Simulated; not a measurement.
Job for the program: R-CCSD(T)/def2-SVPD on CH3Cl (SMILES CCl) with ghost functions, monomers drawn apart or pushed together.

Input for the program:
```yaml
crystal:
  periodic: [false, false, false]
  atoms:
    - {symbol: C, position_ang: [0.22277978, -0.56190962, -0.47450080]}
    - {symbol: Cl, position_ang: [1.74970957, -0.02133367, 0.29826443]}
    - {symbol: H, position_ang: [-0.60798262, -0.14350158, 0.08532873]}
    - {symbol: H, position_ang: [0.21503908, -0.20441436, -1.49965319]}
    - {symbol: H, position_ang: [0.19243453, -1.64683133, -0.44671035]}
basis:
  gaussian:
    orbitals: def2-SVPD
    ghost_atoms:
      - {symbol: As, position_ang: [-0.51408305, -0.03979918, 4.95719497]}
      - {symbol: H, position_ang: [-0.82609607, -1.26120009, 4.10003018]}
      - {symbol: H, position_ang: [-1.14122432, 0.90773049, 3.94103864]}
      - {symbol: H, position_ang: [-1.83086773, -0.17577792, 5.72136064]}
magnetization: {spin_polarized: false}
correlation: {method: ccsd_t, electrons: outside_noble_gas}
scf: {lower_state_search: off}
```

It printed:

```
WARN dft: RAYON_NUM_THREADS=1 ignored (pool sized by the plan → 1); use --threads N
Functional definition: HF
these checks for a lower state are left out or cut short: stability, starts, cluster_reference, orbital_swaps, neighbouring_geometries, increment
integrals: 0.25 GiB planned
1143 factors; integrals over basis functions are off by at most 1.3e-3 eV
mean field: 0.26 GiB planned
mean field evaluation 1: about -13576.4389 eV, gradient 1.3e1 eV
mean field evaluation 2: about -13576.4406 eV, gradient 1.3e1 eV
mean field evaluation 4: about -13577.0002 eV, gradient 8.3e-1 eV
mean field evaluation 8: about -13577.0034 eV, gradient 2.6e-4 eV
mean field -13577.00335489 eV, -498.9456704689 hartree, gradient 1.7e-6 eV, S^2 0.000000; 0 other end points of the search recorded, 0 dependent functions left out
6 core orbitals not correlated
reference -13577.00335489 eV, -498.9456704689 hartree; 7, 7 occupied and 120, 120 virtual orbitals, 1143 factors
second order -8.22902089 eV of doubles, -0.00000000 eV of singles
coupled cluster: 0.80 GiB planned
cycle   1  -8.79987776 eV  change   -5.7e-1 eV  update   5.6e-2
cycle   2  -9.01344152 eV  change   -2.1e-1 eV  update   1.7e-2
cycle   3  -9.04227009 eV  change   -2.9e-2 eV  update   5.6e-3
cycle   4  -9.04217282 eV  change    9.7e-5 eV  update   1.3e-3
cycle   5  -9.04219187 eV  change   -1.9e-5 eV  update   3.6e-4
cycle   6  -9.04224658 eV  change   -5.5e-5 eV  update   1.1e-4
cycle   7  -9.04226825 eV  change   -2.2e-5 eV  update   3.3e-5
cycle   8  -9.04227711 eV  change   -8.9e-6 eV  update   1.0e-5
perturbative correction -0.25231151 eV, -0.0092722769 hartree
Total energy: -13586.29794352 eV, -499.2872403007 hartree
Checks for a lower state left out: stability, starts, cluster_reference, orbital_swaps, neighbouring_geometries, increment
```

The calculation finished and met its thresholds.

Cost: very roughly 5 core-seconds.
